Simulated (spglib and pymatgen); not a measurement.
# SmMoO4F: one structure

SmMoO$_{4}$F: monoclinic, a = 5.3526 Å, b = 12.6438 Å, c = 6.8683 Å, α = 90.00°, β = 112.76°, γ = 90.00°.

Compute d for (3 1 -2) and (0 1 -1) and their interplanar angle.

d(3 1 -2) = 1.749 Å, d(0 1 -1) = 5.663 Å, angle between normals 79.2°; both lie in the zone [133].

Give the spacings of the planes (311) and (0 3 -2) and the angle between them.

d(311) = 1.451 Å, d(0 3 -2) = 2.532 Å, angle between normals 112.8°; both lie in the zone [-5 6 9].

Give the spacings of the planes (-1 0 3) and (2 -1 3) and the angle between them.

d(-1 0 3) = 2.287 Å, d(2 -1 3) = 1.357 Å, angle between normals 56.2°; both lie in the zone [391].

Coordinates from mp-558638 of the Materials Project (computed, not measured). (spglib and pymatgen; tolerance 0.01 Å.)
